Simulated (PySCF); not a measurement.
Gas-phase reaction: 2 H3SiSiCl3 + 2 H2 → SiH4 + 3 SiH2Cl2

Energies from PySCF (xtb for GFN2), thermal terms from the rigid-rotor harmonic-oscillator model, ideal gas at 1 bar. † marks an energy on the PBE0/def2-TZVP geometry and frequencies; other levels use their own. MP2 freezes the core. All species are closed-shell singlets. H3SiSiCl3: computed as isolated molecules; such fragments, hydroxides, amides, oligomers or adducts are transient or little studied in the gas. MP2 isn't extrapolated to the basis-set limit.

MP2/def2-TZVPP† gives ΔH°(298 K) = -18 kJ.

Q: What do GFN2-xTB, M06-2X/def2-TZVP†, PBE0/def2-TZVP give?

A: GFN2-xTB: -258 kJ; M06-2X/def2-TZVP†: -18 kJ; PBE0/def2-TZVP: -15 kJ. For scale, ΔH°(298 K) is -18 kJ at this level, -21 kJ at ωB97M-V/def2-TZVP†, and runs from -258 to 16 kJ over the 19 levels computed.
